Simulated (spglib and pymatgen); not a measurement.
# Tm2Ge5Rh3 structure problem

Space group C2/c (No. 15); a = 11.518 Å, b = 12.053 Å, c = 5.901 Å, α = 90.00°, β = 118.57°, γ = 90.00°

| atom | site | symmetry | x | y | z |
|---|---|---|---|---|---|
| Tm | 8f | 1 | 0.2714 | 0.1372 | 0.2674 |
| Ge | 8f | 1 | 0.1675 | 0.0955 | 0.6671 |
| Ge | 4e | 2 | 0.0000 | 0.2122 | 0.2500 |
| Ge | 4e | 2 | 0.0000 | 0.5079 | 0.2500 |
| Ge | 4e | 2 | 0.0000 | 0.2218 | 0.7500 |
| Rh | 8f | 1 | 0.1035 | 0.3565 | 0.1183 |
| Rh | 4e | 2 | 0.0000 | 0.0020 | 0.2500 |

Q: List the strongest reflections for Ag Kα radiation (λ = 0.560885 Å).

A: Simulated powder pattern, Ag Kα, λ = 0.560885 Å (kinematic, ideal powder, no thermal factors, no anomalous dispersion; the 30 strongest lines at most, above 1 %, up to 2θ = 30°):

```
2θ (°)  I/Imax (%)             hkl
------  ----------  --------------
8.61           7.6           (130)
10.68           18           (040)
10.92           20        (-2 0 2)
12.06           52           (221)
12.39           58        (-4 2 1)
12.43           55           (002)
12.44           76           (240)
12.47           14  (330)+(-2 4 1)
12.73           14           (400)
12.85           40        (-4 0 2)
13.92           12  (311)+(-4 2 2)
14.02           11        (-3 3 2)
14.31           15        (-5 1 1)
15.29          100        (-2 4 2)
15.86          7.3           (331)
16.20          8.1        (-5 3 1)
17.50           20  (421)+(-1 5 2)
17.88           11        (-6 2 1)
19.02          8.6           (170)
19.39           14           (261)
19.44           19  (023)+(-5 5 1)
19.60          9.6        (-4 6 1)
20.07           13        (-6 2 3)
20.22          7.3        (-6 4 2)
21.46          7.9           (080)
21.93           23        (-4 0 4)
21.98           13  (640)+(-1 5 3)
23.13          8.0           (223)
25.07           13        (-2 4 4)
25.51          7.8        (-6 4 4)
```

Structure: Materials Project mp-1106021, relaxed with DFT. (spglib and pymatgen; tolerance 0.01 Å.)
